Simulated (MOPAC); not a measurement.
MOPAC input (PM7):

```
PM7 FORCE THERMO(298,298) PRECISE LET GEO-OK AUX(PRECISION=9) THREADS=1
H2FNZn

Zn    0.02955290 1    0.03959599 1   -0.03378387 1
F     0.60699433 1    1.22126287 1   -0.98952254 1
N    -0.53423838 1   -1.32892101 1    1.05497537 1
H    -1.20030802 1   -1.90228713 1    0.57962312 1
H    -0.97724178 1   -0.96494553 1    1.87329824 1
```

From the last part of the output:

```
     H    5   0.474136   0.026626   4.010126   0.766696   4.483456

          HEAT OF FORMATION =     -23.917865 KCALS/MOLE

          ZERO POINT ENERGY      14.700 KCAL/MOL

           NORMAL COORDINATE ANALYSIS (Total motion = 1 Angstrom)

   Root No.       1         2         3         4         5         6         7         8

                 1 A"      1 A'      2 A'      3 A'      4 A'      2 A"      5 A'      3 A"

                 135.8     140.4     522.8     616.6     780.1     887.1    1589.1    2776.4

           1   -0.0000   -0.0014    0.0041   -0.0802   -0.0247    0.0000   -0.0004   -0.0000
           2   -0.0000   -0.1023    0.0050    0.0054   -0.0040    0.0000   -0.0006   -0.0000
           3   -0.0955    0.0000   -0.0000   -0.0000    0.0000    0.0077    0.0000   -0.0002
           4    0.0000   -0.0015   -0.2666    0.1638    0.0238   -0.0000    0.0002   -0.0000
           5    0.0000    0.1906   -0.0023   -0.0020    0.0011   -0.0000    0.0001   -0.0000
           6    0.1803   -0.0000    0.0000    0.0000   -0.0000   -0.0017   -0.0000   -0.0001
           7    0.0000    0.0182    0.3231    0.1712    0.0339   -0.0000   -0.0400   -0.0000
           8    0.0000    0.1824   -0.0415   -0.0592    0.0578   -0.0000   -0.0358   -0.0000
           9    0.1660   -0.0000    0.0000    0.0000   -0.0000   -0.0515    0.0000   -0.0529
          10    0.1325   -0.0659    0.1346   -0.1321    0.3416    0.4421    0.2902   -0.1950
          11    0.0267    0.2535    0.1486    0.2550   -0.2806   -0.0978    0.2662   -0.2116
          12    0.2442    0.0002    0.0065    0.0075   -0.0044    0.1241    0.2614    0.3759
          13   -0.1325   -0.0659    0.1346   -0.1321    0.3416   -0.4421    0.2902    0.1950
          14   -0.0267    0.2535    0.1486    0.2550   -0.2806    0.0978    0.2662    0.2116
          15    0.2442   -0.0002   -0.0065   -0.0075    0.0044    0.1241   -0.2614    0.3759

   Root No.       9

                 6 A'

                2834.3

           1    0.0005
           2    0.0003
           3   -0.0000
           4   -0.0001
           5   -0.0000
           6    0.0000
           7    0.0234
           8    0.0232
           9   -0.0000
          10   -0.1766
          11   -0.1701
          12    0.4163
          13   -0.1766
          14   -0.1702
          15   -0.4163

           MASS-WEIGHTED COORDINATE ANALYSIS (NORMAL COORDINATES)

   Root No.       1         2         3         4         5         6         7         8

                 1 A"      1 A'      2 A'      3 A'      4 A'      2 A"      5 A'      3 A"

                 135.8     140.4     522.8     616.6     780.1     887.1    1589.1    2776.4

           1   -0.0000   -0.0082    0.0194   -0.5195   -0.2800    0.0000   -0.0051   -0.0000
           2   -0.0000   -0.5872    0.0235    0.0349   -0.0458    0.0000   -0.0065   -0.0000
           3   -0.5825    0.0000   -0.0000   -0.0000    0.0000    0.0895    0.0000   -0.0028
           4    0.0000   -0.0046   -0.6800    0.5721    0.1452   -0.0000    0.0015   -0.0000
           5    0.0000    0.5900   -0.0059   -0.0069    0.0065   -0.0000    0.0003   -0.0000
           6    0.5929   -0.0000    0.0000    0.0000   -0.0000   -0.0108   -0.0000   -0.0004
           7    0.0000    0.0483    0.7075    0.5132    0.1778   -0.0000   -0.2138   -0.0000
           8    0.0000    0.4847   -0.0908   -0.1774    0.3033   -0.0000   -0.1910   -0.0000
           9    0.4687   -0.0000    0.0000    0.0000   -0.0000   -0.2768    0.0000   -0.2824
          10    0.1003   -0.0470    0.0791   -0.1063    0.4809    0.6370    0.4159   -0.2794
          11    0.0202    0.1807    0.0873    0.2051   -0.3950   -0.1409    0.3815   -0.3032
          12    0.1850    0.0001    0.0038    0.0060   -0.0062    0.1788    0.3746    0.5387
          13   -0.1003   -0.0470    0.0791   -0.1063    0.4809   -0.6370    0.4159    0.2794
          14   -0.0202    0.1807    0.0873    0.2051   -0.3950    0.1409    0.3815    0.3033
          15    0.1850   -0.0002   -0.0038   -0.0060    0.0062    0.1788   -0.3747    0.5386

   Root No.       9

                 6 A'

                2834.3

           1    0.0054
           2    0.0032
           3   -0.0000
           4   -0.0008
           5   -0.0002
           6    0.0000
           7    0.1258
           8    0.1247
           9   -0.0000
          10   -0.2543
          11   -0.2450
          12    0.5997
          13   -0.2543
          14   -0.2451
          15   -0.5996

          DESCRIPTION OF VIBRATIONS

 VIBRATION          1    1A"         ATOM PAIR     ENERGY CONTRIBUTION    RADIAL
 FREQUENCY           135.85         Zn1 -- N 3         +38.4% (297.6%)      0.0%
 TRANSITION DIPOLE   1.2879         N 3 -- H 4         +29.4% (260.6%)     83.6%
 TRAVEL (Ang.)       0.2168         N 3 -- H 5         +29.4% (260.6%)     83.6%
 REDUCED MASS       10.5564         Zn1 -- F 2          +2.7% ( 79.1%)      0.0%
 EFFECTIVE MASS    102.2881
 FORCE CONSTANT      0.1148

 VIBRATION          2    1A'         ATOM PAIR     ENERGY CONTRIBUTION    RADIAL
 FREQUENCY           140.39         Zn1 -- N 3         +51.5% (211.5%)      0.0%
 TRANSITION DIPOLE   1.5339         N 3 -- H 4         +21.2% (135.8%)     30.0%
 TRAVEL (Ang.)       0.2102         N 3 -- H 5         +21.2% (135.7%)     30.0%
 REDUCED MASS       10.8718         Zn1 -- F 2          +6.1% ( 72.8%)      0.0%
 EFFECTIVE MASS     62.2950
 FORCE CONSTANT      0.1262

 VIBRATION          3    2A'         ATOM PAIR     ENERGY CONTRIBUTION    RADIAL
 FREQUENCY           522.80         Zn1 -- N 3         +31.5% ( 90.2%)     98.7%
 TRANSITION DIPOLE   0.6532         N 3 -- H 5         +25.4% ( 81.0%)      5.8%
 TRAVEL (Ang.)       0.1295         N 3 -- H 4         +25.4% ( 81.0%)      5.8%
 REDUCED MASS        7.6902         Zn1 -- F 2         +17.8% ( 67.8%)     99.8%
 EFFECTIVE MASS     18.4755
 FORCE CONSTANT      1.2384

 VIBRATION          4    3A'         ATOM PAIR     ENERGY CONTRIBUTION    RADIAL
 FREQUENCY           616.57         Zn1 -- F 2         +32.6% ( 74.5%)     99.9%
 TRANSITION DIPOLE   1.9018         Zn1 -- N 3         +31.8% ( 73.5%)     97.7%
 TRAVEL (Ang.)       0.1165         N 3 -- H 5         +17.8% ( 54.9%)      0.7%
 REDUCED MASS        8.0637         N 3 -- H 4         +17.8% ( 54.9%)      0.7%
 EFFECTIVE MASS     26.9701
 FORCE CONSTANT      1.8061

 VIBRATION          5    4A'         ATOM PAIR     ENERGY CONTRIBUTION    RADIAL
 FREQUENCY           780.11         N 3 -- H 4         +41.3% ( 68.3%)      6.9%
 TRANSITION DIPOLE   0.9489         N 3 -- H 5         +41.3% ( 68.3%)      6.9%
 TRAVEL (Ang.)       0.3019         Zn1 -- N 3         +13.2% ( 38.6%)     58.2%
 REDUCED MASS        0.9486         Zn1 -- F 2          +4.2% ( 21.8%)     98.5%
 EFFECTIVE MASS      5.7440
 FORCE CONSTANT      0.3401

 VIBRATION          6    2A"         ATOM PAIR     ENERGY CONTRIBUTION    RADIAL
 FREQUENCY           887.06         N 3 -- H 5         +47.6% ( 81.2%)      5.9%
 TRANSITION DIPOLE   0.3059         N 3 -- H 4         +47.6% ( 81.2%)      5.9%
 TRAVEL (Ang.)       0.3866         Zn1 -- N 3          +4.9% ( 26.0%)      0.0%
 REDUCED MASS        0.5086
 EFFECTIVE MASS      2.0697
 FORCE CONSTANT      0.2358

 VIBRATION          7    5A'         ATOM PAIR     ENERGY CONTRIBUTION    RADIAL
 FREQUENCY          1589.11         N 3 -- H 4         +48.5% ( 56.8%)      4.4%
```
